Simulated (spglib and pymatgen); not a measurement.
# La2NiO4: one structure

This cell was written in a non-standard basis with a shifted origin.

```yaml
crystal:
  lattice:
    - [-5.54843, -0.01474, 0.81432]
    - [-7.14880, 5.91844, -9.98258]
    - [6.77270, -10.84542, 7.33082]
  atoms:
    - { symbol: La, position: [0.89049, 0.30784, 0.26559] }
    - { symbol: La, position: [0.14209, 0.58184, 0.76559] }
    - { symbol: La, position: [0.64209, 0.60744, 0.29119] }
    - { symbol: La, position: [0.91609, 0.80784, 0.26559] }
    - { symbol: La, position: [0.41609, 0.83344, 0.79119] }
    - { symbol: La, position: [0.39049, 0.33344, 0.79119] }
    - { symbol: La, position: [0.61649, 0.10744, 0.29119] }
    - { symbol: La, position: [0.11649, 0.08184, 0.76559] }
    - { symbol: Ni, position: [0.26629, 0.45764, 0.27839] }
    - { symbol: Ni, position: [0.26629, 0.95764, 0.27839] }
    - { symbol: Ni, position: [0.76629, 0.45764, 0.77839] }
    - { symbol: Ni, position: [0.76629, 0.95764, 0.77839] }
    - { symbol: O, position: [0.39909, 0.73184, 0.23189] }
    - { symbol: O, position: [0.49209, 0.23184, 0.23189] }
    - { symbol: O, position: [0.49149, 0.23244, 0.02839] }
    - { symbol: O, position: [0.13349, 0.18344, 0.32489] }
    - { symbol: O, position: [0.89909, 0.82484, 0.82489] }
    - { symbol: O, position: [0.99209, 0.32484, 0.82489] }
    - { symbol: O, position: [0.04049, 0.68344, 0.32489] }
    - { symbol: O, position: [0.01629, 0.20764, 0.52839] }
    - { symbol: O, position: [0.04109, 0.68284, 0.52839] }
    - { symbol: O, position: [0.54109, 0.18284, 0.52839] }
    - { symbol: O, position: [0.63349, 0.09044, 0.73189] }
    - { symbol: O, position: [0.51629, 0.70764, 0.02839] }
    - { symbol: O, position: [0.54049, 0.59044, 0.73189] }
    - { symbol: O, position: [0.01629, 0.20764, 0.02839] }
    - { symbol: O, position: [0.99149, 0.73244, 0.02839] }
    - { symbol: O, position: [0.51629, 0.70764, 0.52839] }
```

Problem. Determine the space group and list the independent atoms.

Solution. Tetragonal, point group 4/mmm, Pearson symbol tP28; the primitive cell holds 28 atoms. Sites, in one of the equivalent choices of origin:

Space group P4₂/ncm, origin choice 1 (No. 138); a = b = 5.6079 Å, c = 12.4232 Å, α = β = γ = 90.00°

```
atom  site  symmetry       x       y       z
----  ----  --------  ------  ------  ------
La      8i       ..m  0.2628  0.2372  0.1130
Ni      4d     ..2/m  0.7500  0.7500  0.7500
O       4a      2.22  0.0000  0.0000  0.2500
O       4e      2.mm  0.0000  0.5000  0.2252
O       8i       ..m  0.7035  0.2035  0.0707
```

The structure is the DFT-relaxed one (GGA, GGA+U or r2SCAN) of Materials Project entry mp-21874. By spglib and pymatgen, symprec 0.01 Å.
